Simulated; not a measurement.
Seven cases of atomisation energy with Al to Br (electronic energies, kcal/mol); geometries: B3LYP-D3(BJ)/def2-TZVP. The cases were drawn at random from those of this class that have a high level and all functionals, leaving out states under which another spin lies or may lie. Left out are anions, K, Ca, elements past Kr, ionisation of Li, Na and Mg, pi-pi* triplets of linear molecules and other triplets made from a closed-shell parent. Runs that doubt their state, and full CI more than 15 mEh from coupled cluster, are set aside; a case stays where another high level and all functionals remain. AFQMC serves as high level only in triple zeta or larger, with a steady walk, a bar under 0.8 kcal/mol and agreement with other high levels or trials where they ran; where none ran, an unstable determinant or (outside 3d species) a high T1 diagnostic also bars it, so strongly correlated cases are thinned. No case was kept or dropped by the size of a functional's miss. High levels with a bar over 0.5 kcal/mol are left out too, and the seventh case lies inside the range of the six. Affinities count positive where energy is released, gaps as the second state minus the first. B3LYP is by the program in def2-TZVPD. High levels: P = CCSD(T)/CBS(cc-pV(T+d)Z,cc-pV(Q+d)Z) + [CCSDT(Q) - CCSD(T)]/cc-pV(D+d)Z + core + X2C. Open shells are spin-unrestricted; no spin-orbit coupling. CBS(X,Y): correlation extrapolated as X^-3, Hartree-Fock from the larger set. A bracket is a step between two methods taken in the basis named. The functionals are non-relativistic, so their misses hold any scalar relativity. '+ core + X2C': CCSD(T) terms for core correlation (cc-pwCVTZ, 1s frozen past Ne) and scalar relativity (cc-pVTZ-DK). For partners of very few electrons the exact lower level stands in for a higher one. The UHF reference of C2H5Si ([CH]=C[SiH3], doublet) is spin-contaminated (<S^2> up to 0.17 over the pure value in the sets run).

| case | B3LYP | level | high level |
|---|---|---|---|
| C2H4OS (2-sulfanylacetaldehyde, SMILES O=CCS) | 725.4 | P | 734.1 |
| C2H5Si (SMILES [CH]=C[SiH3], doublet) | 656.2 | P | 659.8 |
| CH6SSi (methylsulfanylsilane, SMILES CS[SiH3]) | 690.0 | P | 699.6 |
| H5Si2O (SMILES O[SiH2][SiH2], doublet) | 570.5 | P | 579.3 |
| C2HBCl2 (SMILES C#CB(Cl)Cl) | 605.8 | P | 615.8 |
| H2SiOCl (SMILES [SiH](Cl)O, doublet) | 377.1 | P | 385.7 |
| AlPOH6 (SMILES P.[OH][AlH2]) | 613.7 | P | withheld |

Fit a straight line from B3LYP to the high level over the first six rows by least squares, predict the seventh, and compare with the calculation.

Means: B3LYP 604.17, high level 612.38. Sxx = 77467.7, Sxy = 77301.1, slope 0.9978, intercept +9.55 kcal/mol; residual standard deviation 2.6 kcal/mol. Seventh row: 0.9978·(613.7) +9.55 = 621.9 kcal/mol. The calculation gave 620.9 kcal/mol: the line differs from it by +1.0, B3LYP itself by -7.2.
